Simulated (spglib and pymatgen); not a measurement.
# Zr$_{3}$Mn$_{8}$Al: a form to analyse

A powder of Zr3Mn8Al is trigonal.

Simulated powder pattern, Cu Kα, λ = 1.54184 Å (kinematic, ideal powder, no thermal factors, no anomalous dispersion; the 18 strongest lines at most, above 1 %, up to 2θ = 90°):

| 2θ (°) | I/Imax (%) |
|---|---|
| 22.33 | 9.3 |
| 29.19 | 11 |
| 34.22 | 40 |
| 38.15 | 77 |
| 39.72 | 13 |
| 40.74 | 100 |
| 41.24 | 81 |
| 43.71 | 13 |
| 45.58 | 13 |
| 48.30 | 10 |
| 63.88 | 31 |
| 65.70 | 22 |
| 70.35 | 26 |
| 72.08 | 25 |
| 81.62 | 9.5 |
| 84.60 | 14 |
| 86.59 | 8.2 |
| 88.25 | 8.5 |

Task: Index the lines and give the lattice centring and cell parameters.

Result: Centring P, a = b = 5.2411 Å, c = 8.2845 Å, α = β = 90.00°, γ = 120.00°. Lines: 22.33° (1 0 -1 1)+(0 1 -1 1), 29.19° (1 0 -1 2)+(0 1 -1 2), 34.22° (1 1 -2 0), 38.15° (0 1 -1 3)+(1 0 -1 3), 39.72° (2 0 -2 0), 40.74° (1 1 -2 2), 41.24° (0 2 -2 1)+(2 0 -2 1), 43.71° (0004), 45.58° (2 0 -2 2)+(0 2 -2 2), 48.30° (0 1 -1 4)+(1 0 -1 4), 63.88° (1 2 -3 3)+(2 1 -3 3), 65.70° (3 0 -3 2)+(0 3 -3 2), 70.35° (2 0 -2 5)+(0 2 -2 5), 72.08° (2 2 -4 0), 81.62° (0 2 -2 6)+(2 0 -2 6), 84.60° (3 1 -4 3)+(1 3 -4 3), 86.59° (4 0 -4 1)+(0 4 -4 1), 88.25° (2 2 -4 4). The structure behind the pattern has space group P3m1 (No. 156); the lines alone need not fix it.

Coordinates from mp-1215704 of the Materials Project (computed, not measured). By spglib and pymatgen, symprec 0.01 Å.
